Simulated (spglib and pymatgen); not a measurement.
**Ba(MnP)₂: a form to analyse**

```yaml
crystal:
  lattice:
    - [-1.89264, 1.89264, 6.59973]
    - [1.89264, -1.89264, 6.59973]
    - [1.89264, 1.89264, -6.59973]
  atoms:
    - { symbol: Ba, position: [0.00000, 0.00000, 0.00000] }
    - { symbol: Mn, position: [0.75000, 0.25000, 0.50000] }
    - { symbol: Mn, position: [0.25000, 0.75000, 0.50000] }
    - { symbol: P, position: [0.64991, 0.64991, 0.00000] }
    - { symbol: P, position: [0.35009, 0.35009, 0.00000] }
```

Q: Compute the reciprocal basis b1, b2, b3 (a_i·b_j = 2π δ_ij).

A: rows in 1/Å:
```
0.0000  1.6599  0.4760
1.6599  0.0000  0.4760
1.6599  1.6599  0.0000
```

Zone volume 2.623 Å⁻³.

Q: How many irreducible k-points remain of a Γ-centred 16×16×16 mesh, with time reversal?

A: 349 of 4096.

The structure is the DFT-relaxed one (GGA, GGA+U or r2SCAN) of Materials Project entry mp-19857. (spglib and pymatgen; tolerance 0.01 Å.)
